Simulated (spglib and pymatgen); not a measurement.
# MnCu2SiTe4: a form to analyse

A powder of MnCu$_{2}$SiTe$_{4}$ is tetragonal.

Simulated powder pattern, Co Kα, λ = 1.79026 Å (kinematic, ideal powder, no thermal factors, no anomalous dispersion; the 18 strongest lines at most, above 1 %, up to 2θ = 90°):

```json
[
 {"2θ (°)": "17.26", "I/Imax (%)": "2.1"},
 {"2θ (°)": "29.75", "I/Imax (%)": "100"},
 {"2θ (°)": "34.26", "I/Imax (%)": "8.2"},
 {"2θ (°)": "34.93", "I/Imax (%)": "3.9"},
 {"2θ (°)": "39.48", "I/Imax (%)": "1.7"},
 {"2θ (°)": "49.23", "I/Imax (%)": "22"},
 {"2θ (°)": "49.73", "I/Imax (%)": "42"},
 {"2θ (°)": "58.59", "I/Imax (%)": "29"},
 {"2θ (°)": "59.48", "I/Imax (%)": "14"},
 {"2θ (°)": "61.78", "I/Imax (%)": "3.0"},
 {"2θ (°)": "72.18", "I/Imax (%)": "6.8"},
 {"2θ (°)": "73.78", "I/Imax (%)": "3.2"},
 {"2θ (°)": "79.97", "I/Imax (%)": "5.8"},
 {"2θ (°)": "80.74", "I/Imax (%)": "11"},
 {"2θ (°)": "82.38", "I/Imax (%)": "1.4"},
 {"2θ (°)": "82.77", "I/Imax (%)": "1.3"},
 {"2θ (°)": "83.92", "I/Imax (%)": "1.3"}
]
```

Index the lines and give the lattice centring and cell parameters.

Centring I, a = b = 6.078 Å, c = 11.930 Å, α = β = γ = 90.00°. Lines: 17.26° (002), 29.75° (112), 34.26° (200), 34.93° (004), 39.48° (211), 49.23° (220), 49.73° (204), 58.59° (312), 59.48° (116), 61.78° (224), 72.18° (400), 73.78° (008), 79.97° (332), 80.74° (316), 82.38° (420), 82.77° (404), 83.92° (208). The structure behind the pattern has space group I-42m (No. 121); the lines alone need not fix it.

Structure: Materials Project mp-1025540, relaxed with DFT. Analysis: spglib and pymatgen, 0.01 Å.
